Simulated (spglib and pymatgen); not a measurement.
Space group P4/nmm, origin choice 1 (No. 129); a = 4.3957 Å, b = 4.3957 Å, c = 9.9003 Å, α = 90.00°, β = 90.00°, γ = 90.00°

| atom | site | symmetry | x | y | z |
|---|---|---|---|---|---|
| Ce | 2c | 4mm | 0.0000 | 0.5000 | 0.2545 |
| Ge | 2b | -4m2 | 0.5000 | 0.5000 | 0.5000 |
| Ge | 2c | 4mm | 0.5000 | 0.0000 | 0.1289 |
| Pt | 2a | -4m2 | 0.0000 | 0.0000 | 0.0000 |
| Pt | 2c | 4mm | 0.5000 | 0.0000 | 0.3777 |

### Question
Do the factor-group analysis of the Γ-point phonons.

### Answer
Point group 4/mmm, 10 atoms in the primitive cell, 30 modes. Γ = 3A1g + 2B1g + 5Eg + 5A2u + 5Eu. Acoustic: A2u + Eu. IR active: 4A2u + 4Eu. Raman active: 3A1g + 2B1g + 5Eg. Silent: none. (Labels as in phonopy's character tables, standard setting.)

### Question
State what symmetry allows for the dielectric, piezoelectric and elastic tensors.

### Answer
```
Property                                                                                Value
------------------------  -------------------------------------------------------------------
Point group                                                                             4/mmm
Centre of inversion                                                                       yes
Chiral (Sohncke) group                                                                     no
Spontaneous polarisation                                                            forbidden
Dielectric tensor                                       2 independent; non-zero ε11, ε22, ε33
Piezoelectric tensor                                                                 all zero
Elastic tensor            6 independent; non-zero C11, C12, C13, C22, C23, C33, C44, C55, C66
```

(Cartesian frame: a along x, b in the xy plane; Voigt indices.)

The structure is the DFT-relaxed one (GGA, GGA+U or r2SCAN) of Materials Project entry mp-20400. Analysis: spglib and pymatgen, 0.01 Å.
